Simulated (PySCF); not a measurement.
Gas-phase reaction: 6 GeH3 + N2 = 2 Ge3H8 + N2H2

Computed with PySCF and rigid-rotor harmonic-oscillator thermochemistry at 1 bar. † marks an energy on the PBE0/def2-TZVP geometry and frequencies. Open shells (unrestricted): GeH3 (multiplicity 2); the rest are closed-shell singlets. Ge: all electrons, no relativistic terms. GeH3: computed as isolated molecules; such fragments, hydroxides, amides, oligomers or adducts are transient or little studied in the gas. The harmonic model lacks anharmonicity and excited electronic states, which grow with temperature; levels with a mode under 35 cm⁻¹ are left out. Internal rotation in Ge3H8 is treated as a harmonic vibration of one conformer, which makes the entropy rough.

ΔH° and ΔS° at 298 K: M06-2X/def2-TZVP† -615 kJ, -579 J/K; PBE/def2-TZVP† -705 kJ, -579 J/K; PBE0/def2-QZVP† -699 kJ, -579 J/K; PBE0/def2-SVP† -710 kJ, -579 J/K.

Task: With the heat capacities included, give log10 K (1 bar) at 500, 600, 1400, 2000, 2500 K from M06-2X/def2-TZVP†, PBE/def2-TZVP†, PBE0/def2-QZVP†, PBE0/def2-SVP†.

Result: 
| T (K) | M06-2X/def2-TZVP† | PBE/def2-TZVP† | PBE0/def2-QZVP† | PBE0/def2-SVP† |
|---|---|---|---|---|
| 500 | 34.1 | 43.6 | 42.9 | 44.1 |
| 600 | 23.5 | 31.4 | 30.9 | 31.8 |
| 1400 | -6.0 | -2.7 | -2.9 | -2.5 |
| 2000 | -12.2 | -9.9 | -10.0 | -9.8 |
| 2500 | -15.0 | -13.1 | -13.2 | -13.0 |
